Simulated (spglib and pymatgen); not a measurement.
Total pair distribution g(r) of the ideal crystal, all pairs weighted alike, broadened by a Gaussian of σ = 0.08 Å:

```tsv
r (Å)	g(r)
1.7	0.00
1.8	0.12
1.9	1.24
2.0	2.82
2.1	1.36
2.2	0.16
2.3	0.36
2.4	1.34
2.5	1.52
2.6	0.82
2.7	0.83
2.8	0.68
2.9	1.41
3.0	1.91
3.1	0.90
3.2	0.86
3.3	1.60
3.4	1.21
3.5	1.43
3.6	0.78
3.7	0.34
3.8	0.75
3.9	1.31
4.0	1.80
4.1	1.56
4.2	0.97
4.3	0.37
4.4	0.16
4.5	0.67
4.6	1.11
4.7	0.89
4.8	0.53
4.9	0.36
5.0	0.81
5.1	1.13
5.2	1.30
5.3	1.37
5.4	1.26
5.5	1.42
5.6	1.30
5.7	1.03
5.8	1.14
5.9	1.52
6.0	1.20
```

Which structure gives this pair distribution?
A. Nd(SiPd)2, I4/mmm (No. 139), a = b = 4.2209 Å, c = 9.9369 Å, α = β = γ = 90.00°
B. Nd(PdO2)2, I4₁/a, origin choice 1 (No. 88), a = b = 5.8695 Å, c = 10.1946 Å, α = β = γ = 90.00°
C. PdSO4, C2/c (No. 15), a = 7.6704 Å, b = 5.5487 Å, c = 7.8410 Å, α = γ = 90.00°, β = 97.18°
D. NdSbPd, P6₃/mmc (No. 194), a = b = 4.5852 Å, c = 8.0518 Å, α = β = 90.00°, γ = 120.00°

B, Nd(PdO2)2, I4₁/a, origin choice 1 (No. 88), a = b = 5.8695 Å, c = 10.1946 Å, α = β = γ = 90.00°

Other candidates: Nd(SiPd)2, DFT-relaxed, Materials Project mp-4323; PdSO4, DFT-relaxed, Materials Project mp-28952; NdSbPd, DFT-relaxed, Materials Project mp-1018815.

Structure: Materials Project mp-15051, relaxed with DFT. By spglib and pymatgen, symprec 0.01 Å.
